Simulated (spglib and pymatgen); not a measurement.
Space group Cmcm (No. 63); a = 4.0148 Å, b = 10.1367 Å, c = 6.8344 Å, α = β = γ = 90.00°

```tsv
atom	site	symmetry	x	y	z
Ho	4c	m2m	0.0000	0.0601	0.7500
Al	8f	m..	0.0000	0.6591	0.0546
Ni	4c	m2m	0.0000	0.2156	0.2500
```

Q: Expand the sites to the full conventional cell.

A: 16 atoms, in fractional coordinates:

```csv
atom,x,y,z
Ho,0.0000,0.0601,0.7500
Ho,0.0000,0.9399,0.2500
Ho,0.5000,0.4399,0.2500
Ho,0.5000,0.5601,0.7500
Al,0.0000,0.3409,0.5546
Al,0.0000,0.3409,0.9454
Al,0.0000,0.6591,0.0546
Al,0.0000,0.6591,0.4454
Al,0.5000,0.1591,0.0546
Al,0.5000,0.1591,0.4454
Al,0.5000,0.8409,0.5546
Al,0.5000,0.8409,0.9454
Ni,0.0000,0.2156,0.2500
Ni,0.0000,0.7844,0.7500
Ni,0.5000,0.2844,0.7500
Ni,0.5000,0.7156,0.2500
```

The structure is the DFT-relaxed one (GGA, GGA+U or r2SCAN) of Materials Project entry mp-16503. Analysis: spglib and pymatgen, 0.01 Å.
